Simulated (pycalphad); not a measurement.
Phase fractions of Mg-2.68Cu-10.93Al (at.%)

Source of the numbers: pycalphad with the COST 507 light-alloy database (1999); pressure 1 atm. The data set is of 1999 and partly superseded. Amounts are mole fractions of atoms. Diffusion is slow at the low end, where real alloys seldom reach equilibrium.

```tsv
T (°C)	LIQUID	HCP_A3	LAVES_C36	QPHASE	TAU
577	1.000	-	-	-	-
537	0.633	0.367	-	-	-
497	0.436	0.564	-	-	-
457	0.065	0.853	0.081	-	-
417	-	0.857	-	0.143	-
377	-	0.857	-	0.143	-
337	-	0.857	-	0.143	-
297	-	?	-	?	?
257	-	0.825	-	0.097	0.077
217	-	0.808	-	0.064	0.128
177	-	0.795	-	0.031	0.174
137	-	0.786	-	-	0.214
97	-	0.782	-	-	0.218
```

Complete the blanks.


- 297, HCP_A3: 0.849
- 297, QPHASE: 0.132
- 297, TAU: 0.019

Database names, with the compositions (at.%) that they take in these runs: LAVES_C36: Al 36 Mg 33 Cu 30; QPHASE: Al 44 Mg 38 Cu 19; TAU: Al 48 Mg 40 Cu 11-13. HCP_A3 is hcp.
